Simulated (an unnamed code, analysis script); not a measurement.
# Sr2NiWO6: magnetic anisotropy by several levels, part 2 of 2

Wanted: the easy axis, the anisotropy energy and the orbital moments of Sr2NiWO6, with the cost of each level.

unnamed code; PBE, PAW set soft_2.

So far, largest orbital moment of the d or f shell (μB): step 3 (moments along [001], mesh 3×3×3) 0.142.

**4. Moments along [100], mesh 3×3×3**

Level of this step: unnamed-code DFT on spinors with self-consistent spin-orbit coupling, moments typed along an axis; PBE, PAW default (unnamed code).

Input file input.yaml:

```yaml
crystal:
  lattice:
    - [-2.77855, 2.77855, 3.95655]
    - [2.77855, -2.77855, 3.95655]
    - [2.77855, 2.77855, -3.95655]
  atoms:
    - { symbol: Sr, position: [0.75, 0.25, 0.5] }
    - { symbol: Sr, position: [0.25, 0.75, 0.5] }
    - { symbol: Ni, position: [0.0, 0.0, 0.0], spin: 1.58, spin_axis: [1.0, 0.0, 0.0] }
    - { symbol: W, position: [0.5, 0.5, 0.0] }
    - { symbol: O, position: [0.227, 0.289, 0.516] }
    - { symbol: O, position: [0.289, 0.773, 0.062] }
    - { symbol: O, position: [0.773, 0.711, 0.484] }
    - { symbol: O, position: [0.711, 0.227, 0.938] }
    - { symbol: O, position: [0.255, 0.255, 0.0] }
    - { symbol: O, position: [0.745, 0.745, 0.0] }
kpoints:
  mp_grid: { grid: [3, 3, 3] }
hamiltonian:
  xc: pbe
scf:
  occupations: { method: fermi_dirac, width: 0.05 }
  max_iter: 120
  convergence: { dr2_threshold: 1.0e-08 }
basis:
  ecutwfc: 420.0
magnetization:
  noncollinear: true
  spin_orbit: true
output:
  hubbard: { sites: [{ species: Ni, l: d }, { species: W, l: d }] }
checkpoint:
  read: start
  write: ck
  compress: false
  write_wavefunctions: false
  write_every: 100000
```

The run is started by

```
$ dft run input.yaml --threads 1 --pin off --max-ram 2560MiB --backend cpu --events-out ev --progress --plain --runs-dir out
```

Numbers of over 12 decimals in the logs are rounded to 6 here.

The program printed:

```text
[...]
Crystal: 10 atoms, lattice volume = 122.184 Å³
Basis set: ecut = 420 eV, 2421 PW (Γ)
Bands: 108, of which v1, the nominal top of the filled ones, is band 88 counted from 1 (87 counted from 0)
Symmetry: 2 space group operations + 2 with time reversal
[...]
k-points: 10 of 27 (time reversal used)
[...]
k-point 2: bands = [... 84 lower, 10.8758, 10.9384, 11.0982, 11.2262, 13.1434, 13.3051, 13.5173, 13.5387, ... 16 higher]
  k-point 9: bands = [... 84 lower, 10.8620, 11.0746, 11.1384, 11.1841, 12.9472, 13.1420, 13.6023, 13.6894, ... 16 higher]
--- Occupation matrices: 2 shells (Löwdin-built; ε = 2.00e-2, provisional) ---
  Ni2 d_3D: site group C4h (4/m)
[...]
W3 d_5D: site group C4h (4/m)
[...]
[key lines of the parts left out:]
SCF converged after 10 iterations
Magnetization: |M| = 1.9906 μB,  M = (+1.9906, +0.0021, -0.0000) μB
Free energy (F): -26751.981342 eV
Fermi energy:    11.872872 eV
```

The job ended after 75 s (1 thread of Arm Neoverse V1, shared host; peak memory 0.83 GiB).

It ends ferromagnetic, with 1.57 μB on the largest site. The orbital moment of Ni no. 3 has a size of 0.14 μB.

**5. Moments along [110], mesh 3×3×3**

Changes to input.yaml since step 4:

```diff
@@ -8,3 +8,3 @@
     - { symbol: Sr, position: [0.25, 0.75, 0.5] }
-    - { symbol: Ni, position: [0.0, 0.0, 0.0], spin: 1.58, spin_axis: [1.0, 0.0, 0.0] }
+    - { symbol: Ni, position: [0.0, 0.0, 0.0], spin: 1.58, spin_axis: [0.707107, 0.707107, 0.0] }
     - { symbol: W, position: [0.5, 0.5, 0.0] }
```

The program printed:

```text
[...]
Crystal: 10 atoms, lattice volume = 122.184 Å³
Basis set: ecut = 420 eV, 2421 PW (Γ)
Bands: 108, of which v1, the nominal top of the filled ones, is band 88 counted from 1 (87 counted from 0)
Symmetry: 2 space group operations + 2 with time reversal
[...]
k-points: 10 of 27 (time reversal used)
[...]
k-point 2: bands = [... 84 lower, 10.8913, 10.9301, 11.1029, 11.2220, 13.1446, 13.3050, 13.5046, 13.5518, ... 16 higher]
  k-point 9: bands = [... 84 lower, 10.8604, 11.0745, 11.1418, 11.1826, 12.9472, 13.1421, 13.6011, 13.6909, ... 16 higher]
--- Occupation matrices: 2 shells (Löwdin-built; ε = 2.00e-2, provisional) ---
  Ni2 d_3D: site group C4h (4/m)
[...]
W3 d_5D: site group C4h (4/m)
[...]
[key lines of the parts left out:]
SCF converged after 9 iterations
Magnetization: |M| = 1.9906 μB,  M = (+1.4061, +1.4090, +0.0000) μB
Free energy (F): -26751.981342 eV
Fermi energy:    11.872904 eV
```

The job ended after 71 s (1 thread; peak memory 0.84 GiB).

It ends ferromagnetic, with 1.57 μB on the largest site. The orbital moment of Ni no. 3 has a size of 0.14 μB.

**6. Moments along [001], mesh 4×4×4**

The anisotropy is a small difference of large sums over k, so the mesh is changed to 4×4×4.

Changes to input.yaml since step 5:

```diff
@@ -8,3 +8,3 @@
     - { symbol: Sr, position: [0.25, 0.75, 0.5] }
-    - { symbol: Ni, position: [0.0, 0.0, 0.0], spin: 1.58, spin_axis: [0.707107, 0.707107, 0.0] }
+    - { symbol: Ni, position: [0.0, 0.0, 0.0], spin: 1.58, spin_axis: [0.0, 0.0, 1.0] }
     - { symbol: W, position: [0.5, 0.5, 0.0] }
@@ -17,3 +17,3 @@
 kpoints:
-  mp_grid: { grid: [3, 3, 3] }
+  mp_grid: { grid: [4, 4, 4] }
 hamiltonian:
```

The program printed:

```text
[...]
Crystal: 10 atoms, lattice volume = 122.184 Å³
Basis set: ecut = 420 eV, 2421 PW (Γ)
Bands: 108, of which v1, the nominal top of the filled ones, is band 88 counted from 1 (87 counted from 0)
Symmetry: 8 space group operations
[...]
k-points: 14 of 64
Projection manifold: j_resolved (fully-relativistic pseudo-atomic orbitals)
[...]
k-point 2: bands = [... 84 lower, 10.5432, 10.7386, 11.2251, 11.2831, 12.5754, 12.8885, 13.4477, 13.5391, ... 16 higher]
  k-point 13: bands = [... 84 lower, 10.5116, 10.6021, 11.2449, 11.3228, 12.4226, 12.9096, 13.5263, 13.7101, ... 16 higher]
--- Occupation matrices: 2 shells (Löwdin-built; ε = 2.00e-2, provisional) ---
  Ni2 d_3D: site group C4h (4/m)
[...]
W3 d_5D: site group C4h (4/m)
[...]
[key lines of the parts left out:]
SCF converged after 9 iterations
Magnetization: |M| = 1.9907 μB,  M = (-0.0000, +0.0000, +1.9907) μB
Free energy (F): -26751.988385 eV
Fermi energy:    11.963727 eV
```

The job ended after 99 s (1 thread; peak memory 0.89 GiB).

It ends ferromagnetic, with 1.57 μB on the largest site. The orbital moment of Ni no. 3 has a size of 0.14 μB.

**7. Force theorem on 4×4×4**

The force theorem adds spin–orbit coupling to the states of one collinear run, with charge and longitudinal magnetisation frozen, and gives all directions at once.

Changes to input.yaml since step 6:

```diff
@@ -8,3 +8,3 @@
     - { symbol: Sr, position: [0.25, 0.75, 0.5] }
-    - { symbol: Ni, position: [0.0, 0.0, 0.0], spin: 1.58, spin_axis: [0.0, 0.0, 1.0] }
+    - { symbol: Ni, position: [0.0, 0.0, 0.0], spin: 1.58 }
     - { symbol: W, position: [0.5, 0.5, 0.0] }
@@ -16,2 +16,4 @@
     - { symbol: O, position: [0.745, 0.745, 0.0] }
+magnetization:
+  spin_polarized: true
 kpoints:
@@ -26,12 +28,9 @@
   ecutwfc: 420.0
-magnetization:
-  noncollinear: true
-  spin_orbit: true
 output:
-  hubbard: { sites: [{ species: Ni, l: d }, { species: W, l: d }] }
+  eigenstates:
+    nscf_kmesh: { grid: [4, 4, 4] }
+    top_band: c78
+    magnetocrystalline_anisotropy:
+      directions: [[0.0, 0.0, 1.0], [1.0, 0.0, 0.0], [0.707107, 0.707107, 0.0]]
 checkpoint:
   read: start
-  write: ck
-  compress: false
-  write_wavefunctions: false
-  write_every: 100000
```

The program printed:

```text
Warning: checkpoint.read: spin seed differs: saved <digest>, current <digest>; the loaded state replaces the seed-built initial guess (but the starting_ns of a DFT+U solve that opens without the state's occupation matrices), so the run may converge into the producing seed's basin, or, where the symmetry group that follows from this deck's starting moments and starting_ns does not hold the saved magnetisation, lose th [...]
[...]
Crystal: 10 atoms, lattice volume = 122.184 Å³
Basis set: ecut = 420 eV, 2421 PW (Γ)
Bands: 55, of which v1, the nominal top of the filled ones, is band 44 counted from 1 (43 counted from 0)
Symmetry: 8 space group operations
[...]
k-points: 14 of 64
[...]
Stability of the state it starts from, as read at its close in the collinear treatment: not read negative (Ritz values of 1 − χ₀K, real part plus size of imaginary part, from 0.92 to 1.0, by its mixing steps under the symmetry group of the SCF that read it); its run was given moments
[...]
SCF iter   1: F=—  HF=-26725.833024 eV  |F-HF|=—  |Δ(HF+E_count)|=         —  Δρ=1.85e-6 (↑1.85e-6 ↓1.50e-6)  dr2=6.58e-9  dr2_m=2.05e-10  M=2.000 μB ∫|m|=2.088 μB  β_m=0.30  ethr=1.60e-6  ⟨swp⟩=3.3  Hψ=11225  notcnv=0
eigensolver tolerance schedule: the retry pair's looser diagonalisation over-reported the residual by 213586.06 of it (diagonalisation noise at an unbounded share of the residual, at the tolerance the schedule requests for it); recorded, not acted on — ethr = c·dr2/N_el stays at c = 1.0e-1
[...]
SCF iter   2: F=—  HF=-26725.833021 eV  |F-HF|=—  |Δ(HF+E_count)|=   3.33e-6  Δρ=8.44e-7 (↑6.84e-7 ↓8.44e-7)  dr2=2.94e-9  dr2_m=3.98e-11  M=2.000 μB ∫|m|=2.088 μB  β_m=0.27  ethr=7.47e-12  ⟨swp⟩=10.5  Hψ=7902  notcnv=0
SCF iter   3: F=-26725.833021 eV  HF=-26725.833021 eV  |F-HF|=3.27e-10  |Δ(HF+E_count)|=  4.37e-11  Δρ=5.18e-7 (↑5.18e-7 ↓4.93e-7)  dr2=1.39e-9  dr2_m=6.67e-12  M=2.000 μB ∫|m|=2.088 μB  ethr=3.34e-12  ⟨swp⟩=1.1  Hψ=3297  notcnv=0
SCF 1 converged in 3 iterations: F = -26725.833021 eV  dr2 = 1.39e-9
[...]
NSCF: frozen V_eff on 14 k-points
Magnetocrystalline anisotropy: 0 of 14 k-points coupled
Magnetocrystalline anisotropy: 14 of 14 k-points coupled
WARN: output.eigenstates.magnetocrystalline_anisotropy: its error can be most of it. The directions' energies differ by 8.46e-6 eV, and taking the induced magnetisation to first order in the spin–orbit coupling leaves an estimated error of 4.46e-6 eV. Compare self-consistent runs with magnetization.spin_orbit
SCF converged after 3 iterations
Magnetization: 2.0000 μB (45.0000 up, 43.0000 down)
Absolute magnetization: 2.0877 μB (∫|ρ↑−ρ↓|, with the PAW one-centre terms)
[...]
Per-site moments (μB) at R_I (Å): [(-0.00148762, 1.081956), (-0.00148762, 1.081956), (1.575162, 0.83235920625), (0.021613, 0.790928), (0.059424, 0.790928), (0.059424, 0.790928), (0.059424, 0.790928), (0.059424, 0.790928), (0.057528, 0.79971766875), (0.057528, 0.79971766875)]
Free energy (F): -26725.833021 eV
[...]
Internal energy: -26725.833014 eV  (E = F + TS)
E sigma→0 (E₀):  -26725.833017 eV
Entropy (-TS):   -0.000006 eV (-0.001 meV/atom)
Fermi energy:    11.958630 eV
[...]
--- Band table (eV; the first three rows and the last of 28) ---
  k-point 0 ↑: bands = [... 40 lower, 9.5978, 9.9322, 10.1307, 10.1307, 10.2657, 13.6217, 13.6217, 13.7628, ... 7 higher]
  k-point 1 ↑: bands = [... 40 lower, 10.0326, 10.0531, 10.3454, 10.3519, 10.9621, 13.5372, 13.8770, 13.9638, ... 7 higher]
  k-point 2 ↑: bands = [... 40 lower, 9.9795, 10.0387, 10.2039, 10.5463, 10.7297, 13.4661, 14.2361, 14.2518, ... 7 higher]
  k-point 13 ↓: bands = [... 40 lower, 10.4091, 11.2848, 11.2848, 12.4236, 12.9089, 13.7443, 14.2985, 14.2985, ... 7 higher]
```

It took 2.9 min on 1 thread; peak memory 0.54 GiB.

magnetocrystalline_anisotropy.tsv:

```text
# direction_x	direction_y	direction_z	energy_mev	energy_tetrahedra_mev	beyond_first_order_mev	atom_0_mev	atom_1_mev	atom_2_mev	atom_3_mev	atom_4_mev	atom_5_mev	atom_6_mev	atom_7_mev	atom_8_mev	atom_9_mev	orbital_0_along_direction_mub	orbital_1_along_direction_mub	orbital_2_along_direction_mub	orbital_3_along_direction_mub	orbital_4_along_direction_mub	orbital_5_along_direction_mub	orbital_6_along_direction_mub	orbital_7_along_direction_mub	orbital_8_along_direction_mub	orbital_9_along_direction_mub
# format = dft-magnetocrystalline-anisotropy/3
# nscf_kmesh_grid = 4 4 4
# nscf_kmesh_shift = 0 0 0
# n_bands = 122
# occupation_method = fermi_dirac
# smearing_width_ev = 0.05
# xc_rung = gga
# a1_ang = -2.77855 2.77855 3.95655
# a2_ang = 2.77855 -2.77855 3.95655
# a3_ang = 2.77855 2.77855 -3.95655
# atom = 0 Sr 0.75 0.25 0.5
# atom = 1 Sr 0.25 0.75 0.5
# atom = 2 Ni 0 0 0
# atom = 3 W 0.5 0.5 0
# atom = 4 O 0.227 0.289 0.516
# atom = 5 O 0.289 0.773 0.062
# atom = 6 O 0.773 0.711 0.484
# atom = 7 O 0.711 0.227 0.938
# atom = 8 O 0.255 0.255 0
# atom = 9 O 0.745 0.745 0
# kernel_functional = own
# kernel_scale = 1.01714
# goldstone_residual = 0.0173028
# bands_end_over_fermi_ev = 34.5173
# easy_direction_run = 1
# easy_direction_tetrahedra = 1
0	0	1	0	0	0.00212526	0	0	0	0	0	0	0	0	0	0	5.50906e-05	5.50906e-05	0.142856	-0.000837703	-0.00255286	-0.00255286	-0.00255286	-0.00255286	6.25525e-05	6.25526e-05
1	0	0	-0.00846327	-0.00846581	0.00446452	3.32378e-05	3.32372e-05	0.00125816	-0.0105455	-0.000397782	-0.000576093	-0.000397783	-0.000576094	0.000677943	0.000677943	4.44629e-05	4.44629e-05	0.140547	-0.00169821	-0.00108446	-0.00127517	-0.00108446	-0.00127517	-0.00260878	-0.00260878
0.707107	0.707107	0	-0.00826747	-0.00827083	0.00220364	3.32248e-05	3.32256e-05	0.00111366	-0.0106681	-0.000817047	-0.000156649	-0.000817047	-0.000156649	0.000678352	0.000678352	4.44987e-05	4.44988e-05	0.140606	-0.00169789	9.14319e-05	-0.00245286	9.14319e-05	-0.00245286	-0.00260916	-0.00260916
```

The spin–orbit runs not shown (2) differ from those above in the direction alone.

**8. A run with settings changed**

A test of how the program answers to a changed input.

Input file input.yaml:

```yaml
crystal:
  lattice:
    - [-2.77855, 2.77855, 3.95655]
    - [2.77855, -2.77855, 3.95655]
    - [2.77855, 2.77855, -3.95655]
  atoms:
    - { symbol: Sr, position: [0.75, 0.25, 0.5] }
    - { symbol: Sr, position: [0.25, 0.75, 0.5] }
    - { symbol: Ni, position: [0.0, 0.0, 0.0], spin: 1.58, spin_axis: [0.0, 0.0, 1.0] }
    - { symbol: W, position: [0.5, 0.5, 0.0] }
    - { symbol: O, position: [0.227, 0.289, 0.516] }
    - { symbol: O, position: [0.289, 0.773, 0.062] }
    - { symbol: O, position: [0.773, 0.711, 0.484] }
    - { symbol: O, position: [0.711, 0.227, 0.938] }
    - { symbol: O, position: [0.255, 0.255, 0.0] }
    - { symbol: O, position: [0.745, 0.745, 0.0] }
  symmetry: { detect: false }
kpoints:
  mp_grid: { grid: [2, 2, 2] }
hamiltonian:
  xc: pbe
scf:
  occupations: { method: fermi_dirac, width: 0.05 }
  max_iter: 120
  convergence: { dr2_threshold: 1.0e-08 }
basis:
  ecutwfc: 420.0
magnetization:
  noncollinear: true
  spin_orbit: true
output:
  hubbard: { sites: [{ species: Ni, l: d }, { species: W, l: d }] }
```

The run is started by

```
$ dft run input.yaml --threads 2 --pin off --max-ram 5120MiB --backend cpu --events-out ev --progress --plain --runs-dir out
```

The program printed:

```text
[...]
Crystal: 10 atoms, lattice volume = 122.184 Å³
Basis set: ecut = 420 eV, 2421 PW (Γ)
Bands: 108, of which v1, the nominal top of the filled ones, is band 88 counted from 1 (87 counted from 0)
Symmetry: 1 space group operations
k-points: 8
Projection manifold: j_resolved (fully-relativistic pseudo-atomic orbitals)
[...]
Starting moments: Σ|m| = 1.58 μB on 1 of 10 sites
[...]
SCF iter   1: F=—  HF=-26765.927988 eV  |F-HF|=—  |Δ(HF+E_count)|=         —  Δρ=2.38e-1  dr2=7.97e1  dr2_m=4.11e0  ethr=3.10e-3  |M|=1.20e-1 ∫|m|=1.80e-1 μB  |m|>n=0.0e0 m-floor=0.0e0 τ_xc=0.0e0 mc-row=0.0e0  β_m=0.30  ⟨swp⟩=8.4  Hψ=4689  notcnv=0  defer=39
[...]
SCF iter   2: F=—  HF=-26754.354694 eV  |F-HF|=—  |Δ(HF+E_count)|=    1.16e1  Δρ=9.59e-2  dr2=1.02e1  dr2_m=2.97e-1  ethr=3.10e-3  |M|=1.41e0 ∫|m|=1.45e0 μB  |m|>n=0.0e0 m-floor=0.0e0 τ_xc=2.8e-5 mc-row=0.0e0  β_m=1.00  ⟨swp⟩=3.9  Hψ=1936  notcnv=0  defer=92
[...]
spin=Noncollinear: Kerker preconditioning applied to the charge; magnetization (m_x, m_y, m_z) channels mix plain (no charge-response kernel on spin).
SCF iter   3: F=—  HF=-26752.471021 eV  |F-HF|=—  |Δ(HF+E_count)|=    1.88e0  Δρ=4.79e-2  dr2=4.90e0  dr2_m=1.05e-2  ethr=3.10e-3  |M|=1.54e0 ∫|m|=1.59e0 μB  |m|>n=0.0e0 m-floor=0.0e0 τ_xc=1.0e-3 mc-row=0.0e0  β_m=1.00  ⟨swp⟩=3.0  Hψ=1808  notcnv=0  defer=92
[...]
SCF iter   6: F=—  HF=-26751.630209 eV  |F-HF|=—  |Δ(HF+E_count)|=   2.35e-1  Δρ=7.65e-3  dr2=9.58e-2  dr2_m=2.55e-3  ethr=1.08e-3  |M|=1.99e0 ∫|m|=2.08e0 μB  |m|>n=0.0e0 m-floor=0.0e0 τ_xc=5.2e-3 mc-row=0.0e0  β_m=0.30  ⟨swp⟩=3.2  Hψ=1577  notcnv=0  defer=96
[...]
spin-set hold released at iteration 6 (site moments contracting): the magnetisation degrees of freedom join the quasi-Newton model from the next iteration; the mixer history was flushed
SCF iter   7: F=—  HF=-26751.717276 eV  |F-HF|=—  |Δ(HF+E_count)|=   8.71e-2  Δρ=5.69e-3  dr2=6.11e-2  dr2_m=1.78e-3  ethr=1.09e-4  |M|=1.99e0 ∫|m|=2.08e0 μB  |m|>n=0.0e0 m-floor=0.0e0 τ_xc=5.6e-3 mc-row=0.0e0  β_m=0.65  ⟨swp⟩=2.0  Hψ=805  notcnv=0  defer=96
[...]
SCF iter  18: F=-26751.800112 eV  HF=-26751.800112 eV  |F-HF|=1.60e-10  |Δ(HF+E_count)|=   1.03e-9  Δρ=5.51e-7  dr2=4.03e-10  dr2_m=5.22e-12  ethr=1.14e-11  |M|=1.99e0 ∫|m|=2.09e0 μB  |m|>n=0.0e0 m-floor=0.0e0 τ_xc=5.7e-3 mc-row=0.0e0  ⟨swp⟩=2.4  Hψ=1604  notcnv=0
SCF 1 converged in 18 iterations: F = -26751.800112 eV  dr2 = 4.03e-10
[...]
SCF converged after 18 iterations
Magnetization: |M| = 1.9904 μB,  M = (+0.0000, -0.0000, +1.9904) μB
Absolute magnetization: 2.0929 μB (∫|m|, with the PAW one-centre terms)
  site 0: m = (-0.0000, +0.0000, -0.0016) μB, |m| = 0.0016 μB  (R = 1.08 Å)
  site 1: m = (-0.0000, +0.0000, -0.0016) μB, |m| = 0.0016 μB  (R = 1.08 Å)
  site 2: m = (+0.0000, -0.0000, +1.5727) μB, |m| = 1.5727 μB  (R = 0.83 Å)
  site 3: m = (+0.0000, -0.0000, +0.0183) μB, |m| = 0.0183 μB  (R = 0.79 Å)
  site 4: m = (+0.0000, -0.0000, +0.0604) μB, |m| = 0.0604 μB  (R = 0.79 Å)
  site 5: m = (+0.0000, -0.0000, +0.0604) μB, |m| = 0.0604 μB  (R = 0.79 Å)
  site 6: m = (+0.0000, -0.0000, +0.0604) μB, |m| = 0.0604 μB  (R = 0.79 Å)
  site 7: m = (+0.0000, -0.0000, +0.0604) μB, |m| = 0.0604 μB  (R = 0.79 Å)
  site 8: m = (+0.0000, -0.0000, +0.0582) μB, |m| = 0.0582 μB  (R = 0.80 Å)
  site 9: m = (+0.0000, -0.0000, +0.0582) μB, |m| = 0.0582 μB  (R = 0.80 Å)
Free energy (F): -26751.800112 eV
[...]
Internal energy: -26751.800079 eV  (E = F + TS)
E sigma→0 (E₀):  -26751.800095 eV
Entropy (-TS):   -0.000033 eV (-0.003 meV/atom)
Fermi energy:    11.953653 eV
[...]
--- Band table (eV; the first three rows and the last of 8) ---
  k-point 0: bands = [... 84 lower, 10.2572, 10.3447, 10.4545, 10.5163, 12.4132, 12.6107, 13.5159, 13.6285, ... 16 higher]
  k-point 1: bands = [... 84 lower, 10.5349, 10.7271, 11.2094, 11.2685, 12.5566, 12.8697, 13.4492, 13.5375, ... 16 higher]
  k-point 2: bands = [... 84 lower, 10.9672, 11.0292, 11.3427, 11.4640, 13.4272, 13.4682, 13.4837, 13.5403, ... 16 higher]
  k-point 7: bands = [... 84 lower, 10.5041, 10.5925, 11.2309, 11.3084, 12.3998, 12.8936, 13.5271, 13.7062, ... 16 higher]
--- Occupation matrices: 2 shells (Löwdin-built; ε = 2.00e-2, provisional) ---
  Ni2 d_3D: site group C4h (4/m)
[...]
W3 d_5D: site group C4h (4/m)
[...]
Tr n, λ and their labels are of the post-hoc stabiliser average; stabiliser: 8 of 16 elements of G0×{1,Θ} (closed), max defect 2.3e-5 at τ = 4.2e-3
```

Elapsed: 42 s, on 2 threads; peak memory 0.95 GiB; 84 s of CPU time.

Against the run that it repeats: kpoints.mp_grid.grid to [2, 2, 2]; crystal.symmetry to {"detect": false}.

The run finished with changed settings (kpoints.mp_grid.grid = [2, 2, 2] and crystal.symmetry = {"detect": false}); it serves as a test.

The net spin moment of the cell is 1.99 μB, against 1.99 μB in the run that it repeats (step 3), and the free energy moves by 18 meV an atom.

**9. The ladder**

Directions (Cartesian, up to a sign that does not matter): [001] = (0, 0, 1); [100] = (1, 0, 0); [110] = (0.707, 0.707, 0).

Energies by direction:

```tsv
method	basis	mesh	smearing (eV)	E [001] (meV/cell)	E [100] (meV/cell)	E [110] (meV/cell)	cost of the runs that converged (core minutes)
self-consistent	PAW	3x3x3	0.05	0	-0.0039	-0.0031	3.221
self-consistent	PAW	4x4x4	0.05	0	-0.0089	-0.0081	7.263
force theorem	PAW	4x4x4	0.05	0	-0.0085	-0.0083	2.913
```

Atoms are numbered from 1 in the order of the input (the log counts from 0); those that repeat these sizes, with either sign, are left out. Spin and orbital moments of the d and f shells:

```tsv
method	basis	mesh	direction	atom	shell spin along it (μB)	orbital moment along it (μB)
self-consistent	PAW	3x3x3	[001]	Ni no. 3	1.526	0.1416
self-consistent	PAW	3x3x3	[100]	Ni no. 3	1.526	0.1392
self-consistent	PAW	3x3x3	[110]	Ni no. 3	1.526	0.1394
self-consistent	PAW	4x4x4	[001]	Ni no. 3	1.526	0.1413
self-consistent	PAW	4x4x4	[100]	Ni no. 3	1.526	0.1389
self-consistent	PAW	4x4x4	[110]	Ni no. 3	1.526	0.139
```

**10. What came out**

- easy direction among those tried, spin–orbit part: [100] and [110] (alike)
- hardest less easiest direction, mesh 4x4x4: 0.0089 meV a cell of 10 atoms
- orbital moment of Ni no. 3 along its axis, moments [100]: 0.139 μB

**Reading.** The easy direction among those tried is [100] and [110], by 0.0089 meV a cell against the hardest one tried, on the mesh 4x4x4. All levels agree on the spin–orbit part's easy direction. E([100]) − E([001]) runs from -0.0089 to -0.0039 meV over the levels, while their cost spans 2.9 to 7.3 core minutes. The program marks its force-theorem result as in doubt. On Ni no. 3 the orbital moment's part along the typed axis, for moments [100], is parallel to the spin, 9.1 % of it; semilocal functionals tend to give orbital moments of 3d atoms too small. Magnetic dipole terms are not in these energies. Point dipoles of the size of the site spins, for a spherical sample, add under 0.002 meV. All of this holds for the ferromagnetic order, the only one run; whether the real compound orders so, or at all, is not tested, and the easy axis hangs on it. Without a U, semilocal functionals delocalise the d or f electrons of such compounds, which shrinks moments, overestimates superexchange, narrows or closes the gap and can change the order.

[Logs and program files are shortened in this print: banners, set-up blocks, solver, clock and traceback lines can be left out without a mark of their own.]

[Logs are printed without paths, hosts, clocks, repeated set-up lines and the standing remarks that a program may print on its own settings, such as how far it seeks lower states.]

[Hosts, paths, dates, database ids (printed as entryN), source tags and the programs' standing remarks are cut or masked in the printed files.]
